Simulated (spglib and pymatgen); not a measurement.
Sc6FeTe2 in P-62m

```cif
data_FeSc6Te2
_chemical_formula_sum 'Sc6 Fe1 Te2'
_space_group_name_H-M_alt 'P-62m'
_space_group_IT_number 189
_space_group_name_Hall 'P -6 -2'
_cell_length_a 7.73164
_cell_length_b 7.73164
_cell_length_c 3.84819
_cell_angle_alpha 90.000
_cell_angle_beta 90.000
_cell_angle_gamma 120.000
loop_
_atom_site_label
_atom_site_type_symbol
_atom_site_symmetry_multiplicity
_atom_site_Wyckoff_symbol
_atom_site_fract_x
_atom_site_fract_y
_atom_site_fract_z
_atom_site_occupancy
Sc1 Sc 3 g 0.76369 0.76369 0.50000 1
Sc2 Sc 3 f 0.00000 0.61004 0.00000 1
Fe1 Fe 1 a 0.00000 0.00000 0.00000 1
Te1 Te 2 d 0.33333 0.66667 0.50000 1
```

Q: Decompose the zone-centre vibrations into irreducible representations and say which are IR or Raman active.

A: Point group -6m2, 9 atoms in the primitive cell, 27 modes. Γ = 2A1' + 2A2' + 7E' + A1'' + 4A2'' + 2E''. Acoustic: E' + A2''. IR active: 6E' + 3A2''. Raman active: 2A1' + 6E' + 2E''. Silent: 2A2' + A1''. (Labels as in phonopy's character tables, standard setting.)

Coordinates from mp-10445 of the Materials Project (computed, not measured). By spglib and pymatgen, symprec 0.01 Å.
